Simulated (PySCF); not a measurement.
Gas-phase reaction: WOCl4 + 2 O → WO3 + 2 Cl2

Computed with PySCF (xtb for GFN2) and rigid-rotor harmonic-oscillator thermochemistry at 1 bar. † marks an energy on the PBE0/def2-TZVP geometry and frequencies; other levels use their own. MP2 freezes the core. Open shells (unrestricted): O (multiplicity 3, electronic degeneracy 9); the rest are closed-shell singlets. GFN2 has no spin-polarisation term. Spin-orbit splitting is ignored; it lowers the true energy and changes the entropy of O. W: scalar-relativistic def2 core potential, no spin-orbit coupling. MP2 isn't extrapolated to the basis-set limit; its ΔH°(298 K) is -159.7 kJ in def2-SVP and -221.5 kJ in def2-TZVPP. The harmonic model lacks anharmonicity and excited electronic states, which grow with temperature; levels with a mode under 35 cm⁻¹ are left out. Soft modes under 120 cm⁻¹ make the harmonic entropy rough for WOCl4.

ΔH° and ΔS° at 298 K: BLYP/def2-TZVP† -302 kJ, 22 J/K; GFN2-xTB -710 kJ, 24 J/K; MP2/def2-SVP† -160 kJ, 22 J/K.

Q: With the heat capacities included, give log10 K (1 bar) at 500, 600, 1200, 1400, 1600 K from BLYP/def2-TZVP†, GFN2-xTB, MP2/def2-SVP†.

A: 
| T (K) | BLYP/def2-TZVP† | GFN2-xTB | MP2/def2-SVP† |
|---|---|---|---|
| 500 | 32.5 | 75.3 | 17.6 |
| 600 | 27.1 | 62.9 | 14.8 |
| 1200 | 13.4 | 31.5 | 7.2 |
| 1400 | 11.4 | 26.9 | 6.1 |
| 1600 | 9.9 | 23.5 | 5.3 |
